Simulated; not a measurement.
A set of related cells and their density of states at the Fermi level.

Cell A: a supercell of 54 sites of Nb (bcc, Im-3m) with O off the lattice sites (6 Nb at 2.03–2.28 Å); spin state with PBE: run without spin, k-point mesh 4×4×4.
```yaml
crystal:
  lattice:
    - [9.93441, 0.00000, 0.00000]
    - [0.00000, 9.93441, 0.00000]
    - [0.00000, 0.00000, 9.93441]
  atoms:
    - { symbol: Nb, position: [0.00000, 0.00000, 0.00116] }
    - { symbol: Nb, position: [0.16661, 0.16661, 0.16736] }
    - { symbol: Nb, position: [0.00000, 0.00000, 0.33333] }
    - { symbol: Nb, position: [0.16661, 0.16661, 0.49930] }
    - { symbol: Nb, position: [0.00000, 0.00000, 0.66551] }
    - { symbol: Nb, position: [0.16649, 0.16649, 0.83333] }
    - { symbol: Nb, position: [0.00000, 0.33399, 0.00076] }
    - { symbol: Nb, position: [0.16517, 0.50000, 0.16655] }
    - { symbol: Nb, position: [0.00000, 0.33218, 0.33333] }
    - { symbol: Nb, position: [0.16517, 0.50000, 0.50012] }
    - { symbol: Nb, position: [0.00000, 0.33399, 0.66591] }
    - { symbol: Nb, position: [0.16522, 0.50000, 0.83333] }
    - { symbol: Nb, position: [0.00000, 0.66601, 0.00076] }
    - { symbol: Nb, position: [0.16661, 0.83339, 0.16736] }
    - { symbol: Nb, position: [0.00000, 0.66782, 0.33333] }
    - { symbol: Nb, position: [0.16661, 0.83339, 0.49930] }
    - { symbol: Nb, position: [0.00000, 0.66601, 0.66591] }
    - { symbol: Nb, position: [0.16649, 0.83351, 0.83333] }
    - { symbol: Nb, position: [0.33399, 0.00000, 0.00076] }
    - { symbol: Nb, position: [0.50000, 0.16517, 0.16655] }
    - { symbol: Nb, position: [0.33218, 0.00000, 0.33333] }
    - { symbol: Nb, position: [0.50000, 0.16517, 0.50012] }
    - { symbol: Nb, position: [0.33399, 0.00000, 0.66591] }
    - { symbol: Nb, position: [0.50000, 0.16522, 0.83333] }
    - { symbol: Nb, position: [0.32923, 0.32923, 0.99665] }
    - { symbol: Nb, position: [0.50000, 0.50000, 0.12906] }
    - { symbol: Nb, position: [0.33742, 0.33742, 0.33333] }
    - { symbol: Nb, position: [0.50000, 0.50000, 0.53760] }
    - { symbol: Nb, position: [0.32923, 0.32923, 0.67002] }
    - { symbol: Nb, position: [0.50000, 0.50000, 0.83333] }
    - { symbol: Nb, position: [0.32923, 0.67077, 0.99665] }
    - { symbol: Nb, position: [0.50000, 0.83483, 0.16655] }
    - { symbol: Nb, position: [0.33742, 0.66258, 0.33333] }
    - { symbol: Nb, position: [0.50000, 0.83483, 0.50012] }
    - { symbol: Nb, position: [0.32923, 0.67077, 0.67002] }
    - { symbol: Nb, position: [0.50000, 0.83478, 0.83333] }
    - { symbol: Nb, position: [0.66601, 0.00000, 0.00076] }
    - { symbol: Nb, position: [0.83339, 0.16661, 0.16736] }
    - { symbol: Nb, position: [0.66782, 0.00000, 0.33333] }
    - { symbol: Nb, position: [0.83339, 0.16661, 0.49930] }
    - { symbol: Nb, position: [0.66601, 0.00000, 0.66591] }
    - { symbol: Nb, position: [0.83351, 0.16649, 0.83333] }
    - { symbol: Nb, position: [0.67077, 0.32923, 0.99665] }
    - { symbol: Nb, position: [0.83483, 0.50000, 0.16655] }
    - { symbol: Nb, position: [0.66258, 0.33742, 0.33333] }
    - { symbol: Nb, position: [0.83483, 0.50000, 0.50012] }
    - { symbol: Nb, position: [0.67077, 0.32923, 0.67002] }
    - { symbol: Nb, position: [0.83478, 0.50000, 0.83333] }
    - { symbol: Nb, position: [0.67077, 0.67077, 0.99665] }
    - { symbol: Nb, position: [0.83339, 0.83339, 0.16736] }
    - { symbol: Nb, position: [0.66258, 0.66258, 0.33333] }
    - { symbol: Nb, position: [0.83339, 0.83339, 0.49930] }
    - { symbol: Nb, position: [0.67077, 0.67077, 0.67002] }
    - { symbol: Nb, position: [0.83351, 0.83351, 0.83333] }
    - { symbol: O, position: [0.50000, 0.50000, 0.33333] }
```

Cell B: a supercell of 54 sites of Nb (bcc, Im-3m) with H off the lattice sites (4 Nb at 1.92 Å); spin state with PBE: run without spin, k-point mesh 4×4×4.
```xyz
55
Lattice="9.9344 0.0000 0.0000 0.0000 9.9344 0.0000 0.0000 0.0000 9.9344" Properties=species:S:1:pos:R:3 pbc="T T T"
Nb     0.0000     0.0009     0.0023
Nb     1.6443     1.6461     1.6502
Nb     0.0000    -0.0119     3.3115
Nb     1.6443     1.6461     4.9727
Nb     0.0000     0.0009     6.6206
Nb     1.6601     1.6610     8.2787
Nb     0.0000     3.3140    -0.0030
Nb     1.6496     4.9651     1.6556
Nb     0.0000     3.3043     3.3115
Nb     1.6496     4.9651     4.9674
Nb     0.0000     3.3140     6.6259
Nb     1.6528     4.9646     8.2787
Nb     0.0000     6.6177     0.0044
Nb     1.6552     8.2778     1.6609
Nb     0.0000     6.6190     3.3115
Nb     1.6552     8.2778     4.9621
Nb     0.0000     6.6177     6.6186
Nb     1.6580     8.2778     8.2787
Nb     3.3166     0.0008    -0.0005
Nb     4.9672     1.6409     1.6454
Nb     3.3103    -0.0006     3.3115
Nb     4.9672     1.6409     4.9775
Nb     3.3166     0.0008     6.6235
Nb     4.9672     1.6597     8.2787
Nb     3.3113     3.3135    -0.0061
Nb     4.9672     5.0028     1.5972
Nb     3.2530     3.2758     3.3115
Nb     4.9672     5.0028     5.0257
Nb     3.3113     3.3135     6.6290
Nb     4.9672     4.9744     8.2787
Nb     3.3059     6.6326    -0.0115
Nb     4.9672     8.2792     1.6546
Nb     3.3012     6.6378     3.3115
Nb     4.9672     8.2792     4.9684
Nb     3.3059     6.6326     6.6344
Nb     4.9672     8.2906     8.2787
Nb     6.6178     0.0008    -0.0005
Nb     8.2902     1.6461     1.6502
Nb     6.6241    -0.0006     3.3115
Nb     8.2902     1.6461     4.9727
Nb     6.6178     0.0008     6.6235
Nb     8.2743     1.6610     8.2787
Nb     6.6231     3.3135    -0.0061
Nb     8.2848     4.9651     1.6556
Nb     6.6814     3.2758     3.3115
Nb     8.2848     4.9651     4.9674
Nb     6.6231     3.3135     6.6290
Nb     8.2817     4.9646     8.2787
Nb     6.6285     6.6326    -0.0115
Nb     8.2792     8.2778     1.6609
Nb     6.6332     6.6378     3.3115
Nb     8.2792     8.2778     4.9621
Nb     6.6285     6.6326     6.6344
Nb     8.2764     8.2778     8.2787
H      4.9672     4.1393     3.3115
```

Plane-wave PAW calculations with the program, its PAW set soft_1, cutoff 420 eV, 500 eV for r2SCAN. The structures are at rest with PBE, within the held lattices; other levels are single points on them. Neutral cells; Fermi-Dirac smearing of at most 0.10 eV in the solids, energies taken to zero width. The lattices are those relaxed with PBE, so at other levels the solids can be strained, which adds to the spread. Larger cells are relaxed from a start prepared with the learned potential CHGNet, on a coarser mesh till forces fall under 0.03 eV/Å, which some starts already meet. The structures are the rest points that the relaxations reached, not proven lowest. The d electrons get no Hubbard U. No correction for cell size. Spin-orbit coupling is left out. A dispersion term ran beside these levels; it doesn't touch the electrons. Both spins, broadened by a Gaussian of 0.2 eV on the run's mesh.

Problem. Predict the density of states at the Fermi level (states/eV per atom) of each cell with r2SCAN.

Solution. 
```tsv
cell	r2SCAN
A	1.3
B	1.4
```

With r2SCAN the value of B exceeds that of A by 0.1 states/eV per atom.

Problem. And at the other levels?

Solution. 
```
system  PBE
------  ---
A       1.3
B       1.4
```

With PBE the value of B exceeds that of A by 0.1 states/eV per atom.
